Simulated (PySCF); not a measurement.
Gas-phase reaction: WO₂(OH)₂ + 5 HF = WF₅OH + 3 H₂O

Method: PySCF energies plus ideal-gas RRHO corrections (1 bar). † marks an energy on the PBE0/def2-TZVP geometry and frequencies; other levels use their own. MP2 freezes the core. All species are closed-shell singlets. B3LYP is the form with VWN-RPA correlation. W: scalar-relativistic def2 core potential, no spin-orbit coupling. No R ln 2 is added for the mirror-image form of WO₂(OH)₂. WF₅OH: computed as isolated molecules; such fragments, hydroxides, amides, oligomers or adducts are transient or little studied in the gas. MP2 isn't extrapolated to the basis-set limit; its ΔH°(298 K) is -131.6 kJ in def2-SVP and -85.8 kJ in def2-TZVPP. The harmonic model lacks anharmonicity and excited electronic states, which grow with temperature; levels with a mode under 35 cm⁻¹ are left out. Soft modes under 120 cm⁻¹ make the harmonic entropy rough for WF₅OH.

| level | ΔE electronic, kJ | ΔH°(298 K), kJ | ΔS°(298 K), J/K | ΔG°(800 K), kJ |
|---|---|---|---|---|
| B3LYP/def2-TZVP† | -219 | -203 | -243 | -6 |
| BLYP/def2-TZVP† | -216 | -199 | -243 | -2 |
| HF/def2-TZVP† | -220 | -203 | -243 | -6 |
| MP2/def2-SVP† | -148 | -132 | -243 | 65 |
| MP2/def2-TZVPP† | -103 | -86 | -243 | 111 |
| PBE/def2-SVP | -328 | -310 | -239 | -116 |
| PBE0/def2-TZVP | -219 | -202 | -243 | -5 |
| r2SCAN/def2-TZVP† | -265 | -248 | -243 | -51 |
ΔH° is lowest at PBE/def2-SVP and highest at MP2/def2-TZVPP†. No reference value is set beside these.
